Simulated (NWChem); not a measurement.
Isomers of C2H8BN, each optimised at B3LYP/6-31G* with NWChem, gas phase unless a solvent is named. Flexible species stand in one conformer each, which need not be the lowest. Pople sets run with spherical d functions. Relative energies count from the lowest isomer at each level and are electronic, without zero-point energy, on those geometries.

A: B(C)NC
B: NB(C)C
C: CN(C)B
D: B(CC)N

| quantity | A | B | C | D |
|---|---|---|---|---|
| relative energy, B3LYP/6-31G* (kcal/mol) | 13.1 | 0.0 | 24.0 | 11.1 |
| relative energy, CAM-B3LYP/def2-TZVP (kcal/mol) | 17.5 | 0.0 | 31.8 | 12.8 |
| relative energy, BLYP/def2-TZVP (kcal/mol) | 16.9 | 0.0 | 31.2 | 12.5 |
